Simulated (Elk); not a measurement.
Band structure of MgGa (C2/m, 4 atoms in the cell).

```xyz
4
Lattice="5.5867 -1.4825 0.0000 5.5867 1.4825 0.0000 -1.9194 0.0000 4.7021" Properties=species:S:1:pos:R:3 pbc="T T T"
Mg     2.8565     0.0000     3.3408
Mg     6.3975     0.0000     1.3613
Ga    -0.1117     0.0000     3.7110
Ga     9.3657     0.0000     0.9911
```

Method of the run: PBEsol, all-electron FP-LAPW, Elk's shipped species files, LAPW+lo basis in Elk.

Settings: xctype = 22; rgkmax = 7.5; stype = 0; swidth = 0.00183747 Ha; ngridk = 7 7 4; gmaxvr = 16 1/bohr; nxoapwlo = 1.

The starting cell comes from a database of computed structures (which also holds hypothetical and non-ambient phases and stackings), without a prior relaxation at this level. Values depend on the basis (sphere radii, cutoffs, local orbitals), which need not be converged.

Levels in eV from the Fermi level, bands 20 to 27:
```json
[
 {"point": "X", "20": "-4.54", "21": "-2.46", "22": "-2.05", "23": "0.56", "24": "0.72", "25": "1.96", "26": "1.98", "27": "2.28"},
 {"point": "Γ", "20": "-5.29", "21": "-3.40", "22": "-2.39", "23": "-1.79", "24": "-0.77", "25": "-0.71", "26": "6.53", "27": "7.72"},
 {"point": "Y", "20": "-7.80", "21": "-4.02", "22": "-3.81", "23": "0.18", "24": "0.43", "25": "4.25", "26": "5.08", "27": "5.94"}
]
```

Bands cross the Fermi level along this path, so the cell is metallic at this level.
